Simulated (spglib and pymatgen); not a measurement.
HfZn₂ in Fd-3m

Space group Fd-3m, origin choice 1 (No. 227); a = b = c = 7.2824 Å, α = β = γ = 90.00°

```tsv
atom	site	symmetry	x	y	z
Hf	8b	-43m	0.5000	0.5000	0.5000
Zn	16c	.-3m	0.1250	0.1250	0.1250
```

How many optical modes are there at Γ, of which symmetry, and which show in IR and Raman spectra?

Point group m-3m, 6 atoms in the primitive cell, 18 modes. Γ = T2g + A2u + Eu + 3T1u + T2u. Acoustic: T1u. IR active: 2T1u. Raman active: T2g. Silent: A2u + Eu + T2u. (Labels as in phonopy's character tables, standard setting.)

Structure: Materials Project mp-514, relaxed with DFT. Analysis: spglib and pymatgen, 0.01 Å.
